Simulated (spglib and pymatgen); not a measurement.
Ba2TmRuO6: cubic, a = 8.3881 Å, b = 8.3881 Å, c = 8.3881 Å, α = 90.00°, β = 90.00°, γ = 90.00°.

**Question.** Compute d for (2 3 -2) and (323) and their interplanar angle.

**Answer.** d(2 3 -2) = 2.034 Å, d(323) = 1.788 Å, angle between normals 71.9°; both lie in the zone [13 -12 -5].

**Question.** Compute d for (2 -2 1) and (322) and their interplanar angle.

**Answer.** d(2 -2 1) = 2.796 Å, d(322) = 2.034 Å, angle between normals 71.1°; both lie in the zone [-6 -1 10].

**Question.** Compute d for (-1 2 2) and (3 0 -2) and their interplanar angle.

**Answer.** d(-1 2 2) = 2.796 Å, d(3 0 -2) = 2.326 Å, angle between normals 130.3°; both lie in the zone [-2 2 -3].

Structure: Materials Project mp-12729, relaxed with DFT. Analysis: spglib and pymatgen, 0.01 Å.
